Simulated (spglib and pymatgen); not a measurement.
Ti$_{3}$Ga structure problem

A powder of Ti$_{3}$Ga is hexagonal.

Simulated powder pattern, Cu Kα, λ = 1.54184 Å (kinematic, ideal powder, no thermal factors, no anomalous dispersion; the 18 strongest lines at most, above 1 %, up to 2θ = 90°):

| 2θ (°) | I/Imax (%) |
|---|---|
| 18.01 | 3.3 |
| 26.46 | 3.7 |
| 31.46 | 2.1 |
| 36.49 | 24 |
| 39.00 | 27 |
| 41.56 | 100 |
| 50.94 | 1.3 |
| 53.04 | 2.4 |
| 54.47 | 14 |
| 65.67 | 15 |
| 72.39 | 17 |
| 77.53 | 2.2 |
| 79.10 | 17 |
| 80.78 | 12 |
| 83.77 | 2.5 |

Q: What lattice and cell parameters give these lines?

A: Centring P, a = b = 5.687 Å, c = 4.619 Å, α = β = 90.00°, γ = 120.00°. Lines: 18.01° (1 0 -1 0), 26.46° (1 0 -1 1), 31.46° (1 1 -2 0), 36.49° (2 0 -2 0), 39.00° (0002), 41.56° (2 0 -2 1), 50.94° (1 1 -2 2), 53.04° (2 1 -3 1), 54.47° (2 0 -2 2), 65.67° (2 2 -4 0), 72.39° (2 0 -2 3), 77.53° (4 0 -4 0), 79.10° (2 2 -4 2), 80.78° (4 0 -4 1), 83.77° (0004). The structure behind the pattern has space group P6₃/mmc (No. 194); the lines alone need not fix it.

Coordinates from mp-30672 of the Materials Project (computed, not measured). By spglib and pymatgen, symprec 0.01 Å.
